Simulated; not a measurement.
CoH+, multiplicity 4 (lowest of 2S+1 = 2, 4, 6 at CCSD(T)/def2-TZVPP on PBE0 minima; our sources give no spin for the ground state, which may be another), most abundant isotopes (58.9332 and 1.0078 u). Constants from fifth-degree fits in 1/R to seven points on the lowest solution found; no spin–orbit coupling, no relativity up to Kr; ω_e x_e and α_e move by some per cent with the fit.

Correlated levels freeze the inner cores; with def2 sets outer-core shells near the valence are correlated too. CBS: X⁻³ extrapolation of the correlation energy, Hartree–Fock from the larger set.

Codes used: unnamed code (Gaussian orbitals). Each number belongs to the level named beside it.

```csv
level,r_e (Å),ω_e (cm⁻¹),ω_e x_e (cm⁻¹),α_e (cm⁻¹)
PBE/def2-TZVPP,1.5224,1862.2,33.9,0.214
"CCSD(T)/CBS(def2-TZVPP, def2-QZVPP)",1.5026,2101.7,39.0,0.162
```

Problem. Derive the rotational constants, the centrifugal constant, the fundamental, the zero-point energy and the force constant.

Solution. 
μ = 0.99088 u.
- PBE/def2-TZVPP: B_e = 16.8576/(μ r_e²) = 7.3404 cm⁻¹; B₀ = B_e − α_e/2 = 7.2332 cm⁻¹; D = 4B_e³/ω_e² = 4.56e-04 cm⁻¹; fundamental ω_e − 2ω_e x_e = 1794 cm⁻¹; zero-point energy ω_e/2 − ω_e x_e/4 = 923 cm⁻¹; k = μ(2πcω_e)² = 202 N/m
- CCSD(T)/CBS(def2-TZVPP, def2-QZVPP): B_e = 16.8576/(μ r_e²) = 7.5351 cm⁻¹; B₀ = B_e − α_e/2 = 7.4540 cm⁻¹; D = 4B_e³/ω_e² = 3.87e-04 cm⁻¹; fundamental ω_e − 2ω_e x_e = 2024 cm⁻¹; zero-point energy ω_e/2 − ω_e x_e/4 = 1041 cm⁻¹; k = μ(2πcω_e)² = 258 N/m

The program is a quantum-chemistry and plane-wave code.
